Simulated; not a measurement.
Cartesian coordinates (Å):
SMILES: C(/O)=C\C=O
```xyz
9

O     -1.8583    -0.8532    -1.2146
C     -1.5107     0.1346    -0.6013
C     -0.1652     0.3848    -0.0888
C      0.8176    -0.5093    -0.2750
O      2.0870    -0.4054     0.1399
H     -2.2405     0.9415    -0.3880
H      0.0130     1.3128     0.4448
H      0.6369    -1.4341    -0.8078
H      2.2203     0.4283     0.6116
```
Charge 0, multiplicity 1.

Calculation: frozen-core CCSD(T)/cc-pVTZ // B3LYP-D3(BJ)/def2-TZVP.

```
Quantity                        Value
----------------------  -------------
HF energy               -265.72618 Ha
MP2 correlation energy    -0.94230 Ha
```

Problem. Estimate the CCSD correlation energy, the (T) correction, the total energy and the T1 diagnostic.

Solution. 
```yaml
CCSD correlation energy: -0.95969 Ha
"(T) correction": -0.04334 Ha
CCSD(T) total energy: -266.72921 Ha
T1 diagnostic: 0.016
```
